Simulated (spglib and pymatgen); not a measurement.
Space group C2/m (No. 12); a = 12.378 Å, b = 7.933 Å, c = 9.178 Å, α = γ = 90.00°, β = 131.68°

| atom | site | symmetry | x | y | z |
|---|---|---|---|---|---|
| Cr | 4h | 2 | 0.5000 | 0.2345 | 0.5000 |
| Cr | 4i | m | 0.2655 | 0.0000 | 0.0098 |
| Cr | 2a | 2/m | 0.0000 | 0.0000 | 0.0000 |
| Te | 4i | m | 0.0458 | 0.5000 | 0.3343 |
| Te | 8j | 1 | 0.2118 | 0.2453 | 0.1689 |
| Te | 4i | m | 0.0276 | 0.0000 | 0.3262 |

Question: List all atoms of the conventional cell.

Answer: 26 atoms, in fractional coordinates:

```tsv
atom	x	y	z
Cr	0.0000	0.2655	0.5000
Cr	0.0000	0.7345	0.5000
Cr	0.5000	0.2345	0.5000
Cr	0.5000	0.7655	0.5000
Cr	0.2345	0.5000	0.9902
Cr	0.2655	0.0000	0.0098
Cr	0.7345	0.0000	0.9902
Cr	0.7655	0.5000	0.0098
Cr	0.0000	0.0000	0.0000
Cr	0.5000	0.5000	0.0000
Te	0.0458	0.5000	0.3343
Te	0.4542	0.0000	0.6657
Te	0.5458	0.0000	0.3343
Te	0.9542	0.5000	0.6657
Te	0.2118	0.2453	0.1689
Te	0.2118	0.7547	0.1689
Te	0.2882	0.2547	0.8311
Te	0.2882	0.7453	0.8311
Te	0.7118	0.2547	0.1689
Te	0.7118	0.7453	0.1689
Te	0.7882	0.2453	0.8311
Te	0.7882	0.7547	0.8311
Te	0.0276	0.0000	0.3262
Te	0.4724	0.5000	0.6738
Te	0.5276	0.5000	0.3262
Te	0.9724	0.0000	0.6738
```

Coordinates from mp-1213754 of the Materials Project (computed, not measured). Analysis: spglib and pymatgen, 0.01 Å.
